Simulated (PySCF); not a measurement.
Gas-phase reaction: 3 CH₃SiH + 3 O → H₃SiOCH₃ + C₂H₆ + 2 SiO

Computed with PySCF and rigid-rotor harmonic-oscillator thermochemistry at 1 bar. † marks an energy on the PBE0/def2-TZVP geometry and frequencies; other levels use their own. Open shells (unrestricted): O (multiplicity 3); the rest are closed-shell singlets. Spin-orbit splitting is ignored; it lowers the true energy and changes the entropy of O. B3LYP is the form with VWN-RPA correlation. CH₃SiH: computed as isolated molecules; such fragments, hydroxides, amides, oligomers or adducts are transient or little studied in the gas.

```
level               ΔH°(298 K), kJ
------------------  --------------
B3LYP/def2-TZVP†        (withheld)
BLYP/def2-TZVP†              -1917
HF/def2-TZVP†                -1199
PBE/def2-SVP                 -1918
PBE/def2-TZVP†          (withheld)
PBE0/def2-QZVP†              -1832
PBE0/def2-SVP†          (withheld)
LDA/def2-TZVP†          (withheld)
ωB97X-V/def2-TZVP†           -1866
```

Question: What belongs in the gaps?

Answer: 
- B3LYP/def2-TZVP†, ΔH°(298 K), kJ: -1855
- PBE/def2-TZVP†, ΔH°(298 K), kJ: -1940
- PBE0/def2-SVP†, ΔH°(298 K), kJ: -1776
- LDA/def2-TZVP†, ΔH°(298 K), kJ: -2213
